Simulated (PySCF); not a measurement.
Gas-phase reaction: 2 AlClF₂ ⇌ 2 AlClF + F₂

Method: PySCF energies plus ideal-gas RRHO corrections (1 bar). 'Table' is the NASA 1993 thermochemical table (part measured, part estimated). After a fit of one offset per element over all species, the range-separated, M06-2X, PBE0/def2-QZVP and CCSD(T)/def2-TZVPP enthalpies, where run, lie to one side of the table for AlClF (+54 kJ/mol): a fault of the table's entry, another state or a shared error of the levels is possible; this was not checked at source. † marks an energy on the PBE0/def2-TZVP geometry and frequencies; other levels use their own. MP2 and CCSD(T) freeze the core. 6-31G* has spherical d functions here. Open shells (unrestricted): AlClF (multiplicity 2); the rest are closed-shell singlets. B3LYP is the form with VWN-RPA correlation. For this reaction the table lies outside the span of B3LYP, CCSD(T), M06-2X, MP2, PBE0, r2SCAN, ωB97M-V, ωB97X-V in their largest bases here; which side is off was not settled. MP2 isn't extrapolated to the basis-set limit. CCSD(T) isn't extrapolated to the basis-set limit. The table's entry may be an old estimate for AlClF₂, AlClF (not checked at source).

```tsv
level	ΔH°(298 K), kJ
table	1019.2
B3LYP/6-31G*	(withheld)
B3LYP/def2-TZVP†	(withheld)
CCSD(T)/def2-TZVPP†	(withheld)
HF/def2-TZVP†	1110.8
M06-2X/def2-TZVP†	(withheld)
MP2/def2-TZVPP†	1169.2
PBE/def2-TZVP†	1048.1
PBE0/def2-TZVP	1089.9
r2SCAN/def2-TZVP†	1101.6
ωB97X-V/def2-TZVP†	1130.4
```

Question: What belongs in the gaps?

Answer: 
- B3LYP/6-31G*, ΔH°(298 K), kJ: 1073.8
- B3LYP/def2-TZVP†, ΔH°(298 K), kJ: 1099.9
- CCSD(T)/def2-TZVPP†, ΔH°(298 K), kJ: 1134.8
- M06-2X/def2-TZVP†, ΔH°(298 K), kJ: 1126.7
